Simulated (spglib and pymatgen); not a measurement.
Total pair distribution g(r) of the ideal crystal, all pairs weighted alike, broadened by a Gaussian of σ = 0.08 Å:

(r (Å), g(r)): (1.4, 0.00); (1.5, 0.11); (1.6, 1.07); (1.7, 2.36); (1.8, 1.23); (1.9, 0.23); (2.0, 0.47); (2.1, 0.79); (2.2, 0.67); (2.3, 0.58); (2.4, 0.62); (2.5, 0.26); (2.6, 0.86); (2.7, 2.68); (2.8, 2.56); (2.9, 0.97); (3.0, 0.63); (3.1, 1.03); (3.2, 1.44); (3.3, 0.82); (3.4, 0.43); (3.5, 0.84); (3.6, 1.36); (3.7, 0.91); (3.8, 0.54); (3.9, 0.66); (4.0, 1.06); (4.1, 1.09); (4.2, 0.85); (4.3, 0.62); (4.4, 0.55); (4.5, 0.71); (4.6, 0.93); (4.7, 1.16); (4.8, 1.19); (4.9, 1.10); (5.0, 1.23); (5.1, 1.25); (5.2, 1.26); (5.3, 1.31); (5.4, 1.29); (5.5, 1.34); (5.6, 1.23); (5.7, 0.95); (5.8, 0.82); (5.9, 0.98); (6.0, 1.01)

### Question
Which structure gives this pair distribution?
A. V2OF5, P3₂ (No. 145), a = b = 5.0908 Å, c = 13.2501 Å, α = β = 90.00°, γ = 120.00°
B. Pb2OF2, P4₂/nmc, origin choice 1 (No. 137), a = b = 8.2021 Å, c = 5.7323 Å, α = β = γ = 90.00°
C. TcO3F, P2₁/c (No. 14), a = 6.0175 Å, b = 5.2627 Å, c = 9.5179 Å, α = γ = 90.00°, β = 93.25°
D. VOF3, P-42₁m (No. 113), a = b = 8.0787 Å, c = 3.9066 Å, α = β = γ = 90.00°

### Answer
C, TcO3F, P2₁/c (No. 14), a = 6.0175 Å, b = 5.2627 Å, c = 9.5179 Å, α = γ = 90.00°, β = 93.25°

Other candidates: Pb2OF2, DFT-relaxed, Materials Project mp-27355; VOF3, DFT-relaxed, Materials Project mp-764274; V2OF5, DFT-relaxed, Materials Project mp-1648259.

Coordinates from mp-555390 of the Materials Project (computed, not measured). By spglib and pymatgen, symprec 0.01 Å.
